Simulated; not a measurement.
# SiPb (model cell, started as CsCl type): following an unstable mode

Aim: this structure of SiPb (model cell, started as CsCl type) is to be tested for unstable modes, and one is followed downhill.

Calculated with an electronic-structure code; DFT LDA, scalar-relativistic, plane waves, PAW.

This is a report of a sequence of runs, with most program output left out.

The structure was built from a prototype and need not be the compound's stable phase.

### 1. Starting point

It takes space group Pm-3m (No. 221, cubic). Conventional cell: a = 3.546 Å, b = 3.546 Å, c = 3.546 Å, α = 90.00°, β = 90.00°, γ = 90.00°. Nearest to Pb lie 8 Si at 3.07 Å. Nearest to Si lie 8 Pb at 3.07 Å. Farther neighbours are not listed.

### 2. Response at finite wavevector

The cell comes from relaxations at this level that are not shown. Stability and thermal properties need the whole zone. Linear response on a 4×4×4 q mesh gives force constants as far as a supercell of that size would.

Input file input.yaml:

```yaml
crystal:
  lattice:
    - [3.5460626795, 0.0, 0.0]
    - [0.0, 3.5460626795, 0.0]
    - [0.0, 0.0, 3.5460626795]
  atoms:
    - { symbol: Pb, position: [0.0, 0.0, 0.0] }
    - { symbol: Si, position: [0.5, 0.5, 0.5] }
kpoints:
  mp_grid: { grid: [12, 12, 12] }
hamiltonian:
  xc: lda
scf:
  occupations: { method: methfessel_paxton, width: 0.15 }
output:
  eigenvalues: true
phonons:
  method: dfpt
  qmesh: [4, 4, 4]
  temperatures: { t_max: 1000, t_step: 50 }
  qpath:
    path:
      - [[0.0, 0.0, 0.0], [0.0, 0.5, 0.0], [0.5, 0.5, 0.0], [0.0, 0.0, 0.0], [0.5, 0.5, 0.5], [0.0, 0.5, 0.0]]
      - [[0.5, 0.5, 0.5], [0.5, 0.5, 0.0]]
    npoints: 10
```

The run is started by

```
$ dft run input.yaml --threads 4 --pin off --max-ram 7168MiB --backend cpu --events-out ev --progress --plain --runs-dir out
```

It took 3.4 min on 4 threads of Arm Neoverse V1, shared host; peak memory 1.8 GiB; 13 min of CPU time.

This step gave:

| Item | Value |
| --- | --- |
| volume per atom | 22.30 Å³ |
| gap on the k-mesh | 0 eV |
| sum-rule residual before enforcement | 5.49e-6 eV/Å² |
| lowest frequency on the path | -49.04 cm⁻¹ |
| point group | m-3m |
| highest frequency on the path or at a solved wavevector | 170.7 cm⁻¹ |
| highest optical mode at the zone centre (no LO-TO term) | 127.0 cm⁻¹ |
| lowest optical zone-centre mode | 127.0 cm⁻¹ |
| lowest mode on the q mesh (acoustic modes at Γ apart) | -49.04 cm⁻¹ |

Frequencies (cm⁻¹) solved at each irreducible wavevector; negative means imaginary. Frequencies by wavevector, by row:

| q in reciprocal lattice units | star | mode 1 | mode 2 | mode 3 | mode 4 | mode 5 | mode 6 |
| --- | --- | --- | --- | --- | --- | --- | --- |
| 0 0 0 | 1 | 0 | 0 | 0 | 127 | 127 | 127 |
| 0 0 0.25 | 6 | 28.1 | 28.1 | 61 | 113.6 | 113.6 | 128.1 |
| 0 0 -0.5 | 3 | 49.5 | 49.5 | 77.1 | 91.8 | 134.2 | 134.2 |
| 0 0.25 0.25 | 12 | -16.5 | 33.7 | 50.5 | 109.7 | 113.3 | 126.3 |
| 0 0.25 -0.5 | 12 | -26.4 | 37.3 | 45.3 | 99.1 | 109.9 | 124.8 |
| 0 -0.5 -0.5 | 3 | -49 | -49 | -3.5 | 37.8 | 106.8 | 106.8 |
| 0.25 0.25 0.25 | 8 | -28.4 | 44.4 | 44.4 | 112.7 | 112.7 | 122.2 |
| 0.25 0.25 -0.5 | 12 | -29.7 | 12.2 | 65.4 | 98 | 112.9 | 114.8 |
| 0.25 -0.5 -0.5 | 6 | 40 | 40 | 52.9 | 62.5 | 123.7 | 123.7 |
| -0.5 -0.5 -0.5 | 1 | 87.6 | 87.6 | 87.6 | 170.7 | 170.7 | 170.7 |

Interpolated from a 4×4×4 q mesh. The phonon branches at the labelled points (cm⁻¹):

| point | branch 1 | branch 2 | branch 3 | branch 4 | branch 5 | branch 6 |
| --- | --- | --- | --- | --- | --- | --- |
| Γ | 0 | 0 | 0 | 127 | 127 | 127 |
| halfway | 28 | 28 | 61 | 114 | 114 | 128 |
| X | 50 | 50 | 77 | 92 | 134 | 134 |
| halfway | -26 | 37 | 45 | 99 | 110 | 125 |
| M | -49 | -49 | -4 | 38 | 107 | 107 |
| halfway | -16 | 34 | 50 | 110 | 113 | 126 |
| Γ | 0 | 0 | 0 | 127 | 127 | 127 |
| halfway | -28 | 44 | 44 | 113 | 113 | 122 |
| R | 88 | 88 | 88 | 171 | 171 | 171 |
| halfway | -30 | 12 | 65 | 98 | 113 | 115 |
| X | 50 | 50 | 77 | 92 | 134 | 134 |
| jump to R | 88 | 88 | 88 | 171 | 171 | 171 |
| halfway | 40 | 40 | 53 | 62 | 124 | 124 |
| M | -49 | -49 | -4 | 38 | 107 | 107 |

Symmetry leaves 10 wavevectors to solve. The lowest mode among them, the acoustic zeros apart, lies at q = (0, -0.5, -0.5) and is imaginary, 49.0i cm⁻¹, so the energy falls along it.

### 3. The mode frozen in, largest atomic shift 0 Å

The mode followed lies at q = (0, -0.5, -0.5) with frequency 49.0i cm⁻¹ and is 2-fold degenerate, the softest among the wavevectors solved. At small amplitude the distorted cell has space group no. 51 by a symmetry search on the positions. The undistorted cell that holds it gives the zero of energy on the same k mesh.

System of this step: SiPb (model cell, started as CsCl type). It takes space group Pm-3m (No. 221, cubic). Conventional cell: a = 3.546 Å, b = 3.546 Å, c = 3.546 Å, α = 90.00°, β = 90.00°, γ = 90.00°. Nearest to Pb lie 8 Si at 3.07 Å. Nearest to Si lie 8 Pb at 3.07 Å. Farther neighbours are not listed.

Input file input.yaml:

```yaml
crystal:
  lattice:
    - [-3.5460626795, 0.0, 0.0]
    - [0.0, -3.5460626795, -3.5460626795]
    - [0.0, -3.5460626795, 3.5460626795]
  atoms:
    - { symbol: Pb, position: [1.0, 0.5, 0.5] }
    - { symbol: Pb, position: [1.0, 1.0, 1.0] }
    - { symbol: Si, position: [0.5, 0.0, 0.5] }
    - { symbol: Si, position: [0.5, 0.5, 0.0] }
kpoints:
  mp_grid: { grid: [10, 8, 8] }
hamiltonian:
  xc: lda
scf:
  occupations: { method: methfessel_paxton, width: 0.15 }
output:
  forces: true
  stress: true
  eigenvalues: true
```

Run time: 3.5 s. Hardware: 4 threads; peak memory 0.46 GiB.

This step gave:

| Item | Value |
| --- | --- |
| pressure | 0.4644 GPa |
| energy from the undistorted cell | 0 meV/atom |

The run ends at a pressure of 0.46 GPa.

### 4. The mode frozen in, largest atomic shift 0.32 Å

The atoms are moved along the unstable eigenvector, the largest shift by 0.32 Å, with the cell fixed.

input.yaml, the sections that differ from step 3:

```yaml
crystal:
  lattice:
    - [-3.5460626795, 0.0, 0.0]
    - [0.0, -3.5460626795, -3.5460626795]
    - [0.0, -3.5460626795, 3.5460626795]
  atoms:
    - { symbol: Pb, position: [1.0, 0.5213234656, 0.5] }
    - { symbol: Pb, position: [1.0, 0.9786765344, 1.0] }
    - { symbol: Si, position: [0.5, 0.0638099747, 0.5] }
    - { symbol: Si, position: [0.5, 0.4361900253, 0.0] }
# kpoints, hamiltonian, scf, output: as in step 3
```

Wall time 6.1 s (4 threads); peak memory 0.55 GiB; 23 s of CPU time.

This step gave:

```
pressure                         : 1.129 GPa
energy from the undistorted cell : -7.31 meV/atom
```

The energy, extrapolated to zero smearing, is -7.31 meV/atom against the undistorted cell.

The run ends at a pressure of 1.13 GPa, with forces up to 0.27 eV/Å.

### 5. Energy along the mode, all amplitudes (two of the runs are shown above)

An imaginary frequency means negative curvature, so the energy should fall and then rise again as anharmonic terms take over.

Numbers from this step:

- depth at the lowest point sampled: 7.31 meV/atom
- largest atomic shift at that point: 0.32 Å

Table of energy from the parent by largest atomic shift:

| largest atomic shift (Å) | energy from the parent (meV/atom) |
| --- | --- |
| 0.000 | 0 |
| 0.040 | -0.14 |
| 0.080 | -0.592 |
| 0.140 | -1.77 |
| 0.220 | -4.39 |
| 0.320 | -7.31 |
| 0.450 | -6.77 |
| 0.600 | 5.55 |

Displacement at unit largest shift by atom:

| atom | x (Å) | y (Å) | z (Å) | size |
| --- | --- | --- | --- | --- |
| Pb1 | 0.000 | -0.236 | -0.236 | 0.334 |
| Pb2 | 0.000 | 0.236 | 0.236 | 0.334 |
| Si3 | 0.000 | -0.707 | -0.707 | 1.000 |
| Si4 | 0.000 | 0.707 | 0.707 | 1.000 |

The lowest of the steps tried is at 0.32 Å, 7.31 meV/atom below the parent; the bottom of the well need not coincide with a step.

### 6. Relaxing from the distorted cell

Starting from the lowest point found, all atoms and the cell are let go, so that strain and other modes of the same symmetry can join in.

Edit input.yaml of step 4 so:

```diff
@@ -20 +20,6 @@
   eigenvalues: true
+relax:
+  adjacent_minimum: "off"
+  f_tol: 0.002
+  max_steps: 120
+  cell: { stress_tol: 0.03 }
```

Run time: 3.2 min. Hardware: 4 threads; peak memory 0.61 GiB; 12 min of CPU time.

The steps of the relaxation (22 of 33):

| step | energy less that of the first step (eV) | largest force component (eV/Å) | pressure (GPa) | volume (Å³) |
| --- | --- | --- | --- | --- |
| 1 | 0.0000 | 0.1889 | 1.13 | 89.18 |
| 3 | -0.0797 | 0.2053 | -0.08 | 90.66 |
| 4 | -0.1780 | 0.2771 | -0.16 | 91.84 |
| 6 | -0.3134 | 0.0225 | -0.14 | 94.75 |
| 7 | -0.3214 | 0.1999 | 0.46 | 95.83 |
| 9 | -0.3289 | 0.1809 | -0.89 | 95.91 |
| 10 | -0.3733 | 0.0136 | -0.29 | 95.99 |
| 12 | -0.3841 | 0.0344 | 0.04 | 94.68 |
| 13 | -0.4147 | 0.2475 | 1.68 | 92.54 |
| 15 | -0.4358 | 0.4143 | 0.61 | 92.51 |
| 16 | -0.4646 | 0.2909 | -0.56 | 95.05 |
| 18 | -0.5085 | 0.0566 | -0.28 | 93.38 |
| 19 | -0.5148 | 0.0047 | 0.00 | 93.37 |
| 21 | -0.5152 | 0.0032 | -0.06 | 93.52 |
| 22 | -0.5153 | 0.0019 | 0.03 | 93.46 |
| 24* | -0.6301 | 0.0052 | 1.57 | 93.50 |
| 25 | -0.6536 | 0.0288 | 1.13 | 94.33 |
| 27 | -0.7070 | 0.0163 | 0.40 | 96.04 |
| 28 | -0.7218 | 0.0552 | -0.21 | 96.62 |
| 30 | -0.7251 | 0.0013 | 0.01 | 96.33 |
| 31* | -0.7269 | 0.0019 | 0.03 | 96.33 |
| 33* | -0.7270 | 0.0011 | 0.00 | 96.35 |

Relaxation steps marked * repeat the geometry before them on a plane-wave basis chosen anew for their cell, so energy and pressure can jump there. Other such steps can lie between the rows shown. Relaxation steps 9, 15, 16, 18, 20 were tried and not accepted.

Forces are held to the 8 operations that the run works with; a distortion that breaks them can't arise in this run.

| cell as run | before | after | change |
| --- | --- | --- | --- |
| a (Å) | 3.546 | 3.748 | +5.7 % |
| b (Å) | 5.015 | 7.102 | +41.6 % |
| c (Å) | 5.015 | 3.620 | -27.8 % |
| volume (Å³/atom) | 22.30 | 24.09 | +8.0 % |

The atoms that moved most (Å, as changes of fractional coordinates times the final cell):

| atom | dx | dy | dz | length |
| --- | --- | --- | --- | --- |
| Si4 | 0.000 | 0.392 | 0.392 | 0.555 |
| Si3 | 0.000 | -0.392 | -0.392 | 0.555 |
| Pb2 | 0.000 | 0.159 | 0.159 | 0.226 |
| Pb1 | 0.000 | -0.159 | -0.159 | 0.226 |

The relaxed structure:

```xyz
4
Lattice="-3.7480 0.0000 0.0000 0.0000 -5.0217 -5.0217 0.0000 -2.5597 2.5597" Properties=species:S:1:pos:R:3 pbc="T T T"
Pb   -3.7480   -4.0572   -1.4976
Pb   -3.7480   -7.3147   -2.1954
Si   -1.8740   -1.9924    0.5672
Si   -1.8740   -1.7982   -1.7982
```

This step gave:

```
pressure        : 0.002561 GPa
volume per atom : 24.09 Å³
```

The distorted start has space group Pmma; the relaxation ends in Pmma.

### 7. The new phase in its own primitive cell

The relaxed structure is symmetrised, reduced to its primitive cell and relaxed tightly, as its phonons need.

input.yaml, the sections that differ from step 6:

```yaml
crystal:
  lattice:
    - [3.6199067011, 0.0, 0.0]
    - [0.0, 3.7480079354, 0.0]
    - [0.0, 0.0, 7.1016868467]
  atoms:
    - { symbol: Pb, position: [0.25, 0.0, 0.3030827539] }
    - { symbol: Pb, position: [0.75, 0.0, 0.6969172461] }
    - { symbol: Si, position: [0.25, 0.5, 0.8919052296] }
    - { symbol: Si, position: [0.75, 0.5, 0.1080947704] }
kpoints:
  mp_grid: { grid: [10, 10, 6] }
relax:
  adjacent_minimum: "off"
  f_tol: 0.001
  max_steps: 60
  cell: { stress_tol: 0.01 }
# hamiltonian, scf, output: as in step 6
```

It took 36 s on 4 threads; peak memory 0.6 GiB; 2.3 min of CPU time.

Relaxation path:

| step | energy less that of the first step (eV) | largest force component (eV/Å) | pressure (GPa) | volume (Å³) |
| --- | --- | --- | --- | --- |
| 1 | 0.0000 | 0.0556 | 0.00 | 96.35 |
| 2 | -0.0020 | 0.0499 | 0.12 | 96.26 |
| 3 | -0.0027 | 0.0092 | -0.01 | 96.55 |
| 4 | -0.0028 | 0.0062 | 0.00 | 96.58 |
| 5 | -0.0028 | 0.0012 | 0.01 | 96.57 |
| 6 | -0.0028 | 0.0002 | 0.00 | 96.59 |
| 7* | -0.0028 | 0.0002 | 0.00 | 96.59 |

Relaxation steps marked * repeat the geometry before them on a plane-wave basis chosen anew for their cell, so energy and pressure can jump there.

The run keeps the 8 symmetry operations that it works with, so distortions that break them were not tested.

| conventional cell, symmetrised | before | after | change |
| --- | --- | --- | --- |
| a (Å) | 3.620 | 3.594 | -0.7 % |
| b (Å) | 3.748 | 3.773 | +0.7 % |
| c (Å) | 7.102 | 7.123 | +0.3 % |
| volume (Å³/atom) | 24.09 | 24.15 | +0.2 % |

Final coordinates:

```cif
data_structure
_symmetry_space_group_name_H-M 'P 1'
_symmetry_Int_Tables_number 1
_cell_length_a 3.5940
_cell_length_b 3.7731
_cell_length_c 7.1231
_cell_angle_alpha 90.000
_cell_angle_beta 90.000
_cell_angle_gamma 90.000
_cell_volume 96.59
loop_
_atom_site_label
_atom_site_type_symbol
_atom_site_fract_x
_atom_site_fract_y
_atom_site_fract_z
_atom_site_occupancy
Pb1 Pb 0.25000 0.00000 0.30403 1
Pb2 Pb 0.75000 0.00000 0.69597 1
Si3 Si 0.25000 0.50000 0.89152 1
Si4 Si 0.75000 0.50000 0.10848 1
```

This step gave:

- pressure: -0.001207 GPa
- volume per atom: 24.15 Å³

The largest force component left is 0.19 meV/Å and the pressure is -0.001 GPa, within the tolerances set. The cell now holds 24.15 Å³/atom.

### 8. Modes of the new phase, k-mesh 10×10×6

A relaxed structure may still be a saddle point, so its zone-centre modes are computed. No field response is asked, since the mesh shows no gap.

input.yaml, the sections that differ from step 7:

```yaml
crystal:
  lattice:
    - [3.5939649408, 0.0, 0.0]
    - [0.0, 3.7730550403, 0.0]
    - [0.0, 0.0, 7.1230600207]
  atoms:
    - { symbol: Pb, position: [0.25, 0.0, 0.3040280019] }
    - { symbol: Pb, position: [0.75, 0.0, 0.6959719981] }
    - { symbol: Si, position: [0.25, 0.5, 0.8915246833] }
    - { symbol: Si, position: [0.75, 0.5, 0.1084753167] }
output:
  eigenvalues: true
phonons:
  method: dfpt
# kpoints, hamiltonian, scf: as in step 7
# relax: removed
```

Wall time 58 s (4 threads); peak memory 1.4 GiB.

This step gave:

```yaml
sum_rule_residual_before_enforcement: 7.41e-6 eV/Å²
point_group: mmm
highest_optical_mode_at_the_zone_centre_no_lo_to_term: 363.4 cm⁻¹
lowest_optical_zone_centre_mode: 29.79 cm⁻¹
```

Patterns of degenerate modes are one choice out of their space. The modes at Γ (shares of kinetic energy by element, %):

| mode | frequency (cm⁻¹) | symmetry | Pb % | Si % |
| --- | --- | --- | --- | --- |
| 1 | 0.0 | acoustic | 88 | 12 |
| 2 | 0.0 | acoustic | 88 | 12 |
| 3 | 0.0 | acoustic | 88 | 12 |
| 4 | 29.8 | B3g | 89 | 11 |
| 5 | 43.7 | B2g | 100 | 0 |
| 6 | 88.5 | Ag | 100 | 0 |
| 7 | 102.1 | B3u | 12 | 88 |
| 8 | 140.6 | B1u | 12 | 88 |
| 9 | 166.6 | B2u | 12 | 88 |
| 10 | 166.9 | B3g | 11 | 89 |
| 11 | 339.7 | Ag | 0 | 100 |
| 12 | 363.4 | B2g | 0 | 100 |

Displacements in mode 4 (29.8 cm⁻¹), the largest set to 1:
```
Pb1  0.00  1.00  0.00
Pb2  0.00 -1.00  0.00
Si3  0.00 -0.95  0.00
Si4  0.00  0.95  0.00
```

Displacements in mode 6 (88.5 cm⁻¹), the largest set to 1:
```
Pb1  0.00  0.00  1.00
Pb2  0.00  0.00 -1.00
Si3  0.00  0.00 -0.02
Si4  0.00  0.00  0.02
```

Before it was imposed, the acoustic sum rule was missed by 7.4e-6 eV/Å². Small misses are needed for a sound result but don't prove that mesh and cutoff are converged. The lowest optical mode is real, 29.8 cm⁻¹.

### 9. Results

| Quantity | Value |
| --- | --- |
| unstable mode of the parent | q = (0, -0.5, -0.5), 49i cm⁻¹ |
| depth at the lowest point sampled | 7.31 meV/atom |
| largest atomic shift at that point | 0.32 Å |
| space group reached (within 0.01 Å) | Pmma |
| energy gained over the parent (first relaxation, on the mesh of the frozen mode) | 189 meV/atom |
| volume per atom, phase reached | 24.1 Å³ |
| lowest optical zone-centre mode, phase reached | 29.8 cm⁻¹ |
| highest optical mode at the zone centre (no LO-TO term), phase reached | 363 cm⁻¹ |

**Reading.** Along this mode the structure falls into Pmma, 189 meV/atom below the parent. At the parent's cell the well is 7.31 meV/atom deep on the steps tried, with its lowest point at a shift of 0.32 Å. Relaxing atoms and cell changes the gain by +181.93 meV/atom against the lowest step (energies at zero smearing). Most of the total comes from this relaxation. The new phase has no imaginary mode at the zone centre of its cell; other wavevectors were not checked. Of the 3 patterns followed to their end from this parent, this one reaches the lowest energy. Each path keeps the symmetry of its pattern, so a lower phase may lie along a pattern not tried. With no gap, or one that is small against the smearing, the frequencies hang on the k mesh and the smearing, most of all near Kohn anomalies. Spin-orbit coupling is left out, which can matter for the heavy elements here. The starting cell was built on a prototype and not taken from a measurement, so the phase need not exist.

[Logs are printed without paths, hosts, clocks, repeated set-up lines and the standing remarks that a program may print on its own settings, such as how far it seeks lower states.]

[Hosts, paths, dates, database ids (printed as entryN), source tags and the programs' standing remarks are cut or masked in the printed files.]
